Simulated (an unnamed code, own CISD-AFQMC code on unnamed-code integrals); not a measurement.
F2Si, SMILES `F[Si]F` (lower singlet) (charge 0, multiplicity 1). This singlet lies 3.20 eV below the relaxed triplet at the level composite: frozen-core CCSD(T) with HF/cc-pVQZ and the correlation energy extrapolated as X^-3 from cc-pVTZ and cc-pVQZ, plus CCSDT(Q) minus CCSD(T) in cc-pVDZ // PBE0-D3(BJ)/def2-TZVP (unnamed code).

Z-matrix (Å, degrees):
```
Si
F 1 1.6015
F 1 1.6015 2 100.55
```
Charge 0, multiplicity 1.

Frozen-core correlation energies in cc-pVDZ at a geometry from PBE0-D3(BJ)/def2-TZVP, on an HF energy of -487.89401 Ha (<S^2> = 0.00). Wave-function levels are from the unnamed code, the walk from an own CISD-AFQMC code on the unnamed code integrals (time step 0.005/Ha, trial state from CCSD amplitudes, largest double 0.11).

| level | correlation energy (mHa) |
|---|---|
| MP2 | -452.7 |
| CCSD | -465.4 |
| CCSD(T) | -474.2 |
| CCSDT(Q) | -475.8 |

Question: What correlation energy does phaseless AFQMC give, and where does it lie among these levels?

Answer: -475.7 ± 0.3 mHa (one standard error). AFQMC minus each level: MP2 -22.9 mHa, CCSD -10.3 mHa, CCSD(T) -1.5 mHa, CCSDT(Q) +0.1 mHa.
